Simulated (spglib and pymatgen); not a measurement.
**Cs3Sc2Cl9 structure problem**

```cif
data_Cl54Cs18Sc12
_chemical_formula_sum 'Cs18 Sc12 Cl54'
_space_group_name_H-M_alt 'R-3c :H'
_space_group_IT_number 167
_space_group_name_Hall '-R 3 2"c'
_cell_length_a 12.79470
_cell_length_b 12.79470
_cell_length_c 18.21152
_cell_angle_alpha 90.000
_cell_angle_beta 90.000
_cell_angle_gamma 120.000
loop_
_atom_site_label
_atom_site_type_symbol
_atom_site_symmetry_multiplicity
_atom_site_Wyckoff_symbol
_atom_site_fract_x
_atom_site_fract_y
_atom_site_fract_z
_atom_site_occupancy
Cs1 Cs 18 e 0.33822 0.33822 0.25000 1
Sc1 Sc 12 c 0.00000 0.00000 0.15326 1
Cl1 Cl 18 e 0.15098 0.15099 0.75000 1
Cl2 Cl 36 f 0.16659 0.16429 0.09045 1
```

Question: With the formal charges Cs +1, Sc +3, Cl -1, give the electrostatic site potentials and the Ewald energy per formula unit.

Answer: Ewald energy -121.05 eV per Cs3Sc2Cl9 (-11679 kJ/mol). Potentials: Cs (18e) -7.91 V, Sc (12c) -21.89 V, Cl (18e) 11.30 V, Cl (36f) 8.86 V (zero of potential: the cell average). This is the point-charge term alone, without repulsion, polarisation or covalency.

The structure is the DFT-relaxed one (GGA, GGA+U or r2SCAN) of Materials Project entry mp-637194. Worked out with spglib and pymatgen to 0.01 Å.
